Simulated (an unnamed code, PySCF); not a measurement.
Process, species as SMILES: [CH2]/C=C\CC -> C[CH]/C=C\C
Geometries: B3LYP-D3(BJ)/def2-TZVP minima from the unnamed code, one conformer each, not searched for the lowest. Markedly spin-contaminated UHF reference, which strains HF, MP2 and, less, CCSD(T): [CH2]/C=C\CC, C[CH]/C=C\C.

Property: isomerisation energy (0 K, with B3LYP-D3(BJ) harmonic zero-point energies from PySCF), in kcal/mol. Correlated levels leave the core frozen unless marked. UHF or UKS for open shells. Spin-orbit coupling is left out. No relativistic terms. CBS(X,Y): correlation extrapolated as X^-3; Hartree-Fock from the larger set.

```json
[
 {"level": "HF/6-31G*", "program": "unnamed code", "isomerisation energy (kcal/mol)": "-3.2"},
 {"level": "BLYP-D3(BJ)/def2-TZVPD", "program": "unnamed code + dftd3", "isomerisation energy (kcal/mol)": "-4.1"},
 {"level": "B97M-V/def2-TZVPD", "program": "unnamed code", "isomerisation energy (kcal/mol)": "-4.5"},
 {"level": "CCSD/cc-pVTZ", "program": "unnamed code", "isomerisation energy (kcal/mol)": "-3.1"},
 {"level": "CCSD(T)/cc-pVTZ", "program": "unnamed code", "isomerisation energy (kcal/mol)": "-3.1"},
 {"level": "CCSD(T)/cc-pwCVTZ", "program": "unnamed code", "isomerisation energy (kcal/mol)": "-3.2"},
 {"level": "CCSD(T)/CBS(cc-pVTZ,cc-pVQZ)", "program": "unnamed code", "isomerisation energy (kcal/mol)": "-3.3"}
]
```
